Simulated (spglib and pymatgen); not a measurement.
# Yb₂AlSi₂ in P4/mbm

Space group P4/mbm (No. 127); a = b = 6.8230 Å, c = 4.5869 Å, α = β = γ = 90.00°

| atom | site | symmetry | x | y | z |
|---|---|---|---|---|---|
| Yb | 4h | m.2m | 0.1747 | 0.3253 | 0.5000 |
| Al | 2a | 4/m.. | 0.0000 | 0.0000 | 0.0000 |
| Si | 4g | m.2m | 0.3762 | 0.1238 | 0.0000 |

Q: How many optical modes are there at Γ, of which symmetry, and which show in IR and Raman spectra?

A: Point group 4/mmm, 10 atoms in the primitive cell, 30 modes. Γ = 2A1g + 2A2g + 2B1g + 2B2g + 2Eg + A1u + 3A2u + 2B1u + 6Eu. Acoustic: A2u + Eu. IR active: 2A2u + 5Eu. Raman active: 2A1g + 2B1g + 2B2g + 2Eg. Silent: 2A2g + A1u + 2B1u. (Labels as in phonopy's character tables, standard setting.)

Coordinates from mp-10532 of the Materials Project (computed, not measured). Worked out with spglib and pymatgen to 0.01 Å.
